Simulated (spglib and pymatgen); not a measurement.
Space group F-43m (No. 216); a = 8.1352 Å, b = 8.1352 Å, c = 8.1352 Å, α = 90.00°, β = 90.00°, γ = 90.00°

| atom | site | symmetry | x | y | z |
|---|---|---|---|---|---|
| Sr | 4b | -43m | 0.5000 | 0.5000 | 0.5000 |
| Ca | 4c | -43m | 0.2500 | 0.2500 | 0.2500 |
| Al | 16e | .3m | 0.8751 | 0.8751 | 0.8751 |

Task: Expand the sites to the full conventional cell.

Result: 24 atoms, in fractional coordinates:

| atom | x | y | z |
|---|---|---|---|
| Sr | 0.0000 | 0.0000 | 0.5000 |
| Sr | 0.0000 | 0.5000 | 0.0000 |
| Sr | 0.5000 | 0.0000 | 0.0000 |
| Sr | 0.5000 | 0.5000 | 0.5000 |
| Ca | 0.2500 | 0.2500 | 0.2500 |
| Ca | 0.2500 | 0.7500 | 0.7500 |
| Ca | 0.7500 | 0.2500 | 0.7500 |
| Ca | 0.7500 | 0.7500 | 0.2500 |
| Al | 0.1249 | 0.1249 | 0.8751 |
| Al | 0.1249 | 0.3751 | 0.6249 |
| Al | 0.1249 | 0.6249 | 0.3751 |
| Al | 0.1249 | 0.8751 | 0.1249 |
| Al | 0.3751 | 0.1249 | 0.6249 |
| Al | 0.3751 | 0.3751 | 0.8751 |
| Al | 0.3751 | 0.6249 | 0.1249 |
| Al | 0.3751 | 0.8751 | 0.3751 |
| Al | 0.6249 | 0.1249 | 0.3751 |
| Al | 0.6249 | 0.3751 | 0.1249 |
| Al | 0.6249 | 0.6249 | 0.8751 |
| Al | 0.6249 | 0.8751 | 0.6249 |
| Al | 0.8751 | 0.1249 | 0.1249 |
| Al | 0.8751 | 0.3751 | 0.3751 |
| Al | 0.8751 | 0.6249 | 0.6249 |
| Al | 0.8751 | 0.8751 | 0.8751 |

Structure: Materials Project mp-1218345, relaxed with DFT. (spglib and pymatgen; tolerance 0.01 Å.)
